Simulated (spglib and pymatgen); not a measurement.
# KSrDyWO$_{6}$ in F-43m

Space group F-43m (No. 216); a = 8.3807 Å, b = 8.3807 Å, c = 8.3807 Å, α = 90.00°, β = 90.00°, γ = 90.00°

| atom | site | symmetry | x | y | z |
|---|---|---|---|---|---|
| K | 4c | -43m | 0.2500 | 0.2500 | 0.2500 |
| Sr | 4d | -43m | 0.7500 | 0.7500 | 0.7500 |
| Dy | 4a | -43m | 0.0000 | 0.0000 | 0.0000 |
| W | 4b | -43m | 0.5000 | 0.5000 | 0.5000 |
| O | 24f | 2.mm | 0.0000 | 0.0000 | 0.2670 |

Task: List all atoms of the conventional cell.

Result: 40 atoms, in fractional coordinates:

```
atom       x       y       z
----  ------  ------  ------
K     0.2500  0.2500  0.2500
K     0.2500  0.7500  0.7500
K     0.7500  0.2500  0.7500
K     0.7500  0.7500  0.2500
Sr    0.2500  0.2500  0.7500
Sr    0.2500  0.7500  0.2500
Sr    0.7500  0.2500  0.2500
Sr    0.7500  0.7500  0.7500
Dy    0.0000  0.0000  0.0000
Dy    0.0000  0.5000  0.5000
Dy    0.5000  0.0000  0.5000
Dy    0.5000  0.5000  0.0000
W     0.0000  0.0000  0.5000
W     0.0000  0.5000  0.0000
W     0.5000  0.0000  0.0000
W     0.5000  0.5000  0.5000
O     0.0000  0.0000  0.2670
O     0.0000  0.0000  0.7330
O     0.0000  0.2330  0.5000
O     0.0000  0.2670  0.0000
O     0.0000  0.5000  0.2330
O     0.0000  0.5000  0.7670
O     0.0000  0.7330  0.0000
O     0.0000  0.7670  0.5000
O     0.2330  0.0000  0.5000
O     0.2330  0.5000  0.0000
O     0.2670  0.0000  0.0000
O     0.2670  0.5000  0.5000
O     0.5000  0.0000  0.2330
O     0.5000  0.0000  0.7670
O     0.5000  0.2330  0.0000
O     0.5000  0.2670  0.5000
O     0.5000  0.5000  0.2670
O     0.5000  0.5000  0.7330
O     0.5000  0.7330  0.5000
O     0.5000  0.7670  0.0000
O     0.7330  0.0000  0.0000
O     0.7330  0.5000  0.5000
O     0.7670  0.0000  0.5000
O     0.7670  0.5000  0.0000
```

Structure: Materials Project mp-1521008, relaxed with DFT. Analysis: spglib and pymatgen, 0.01 Å.
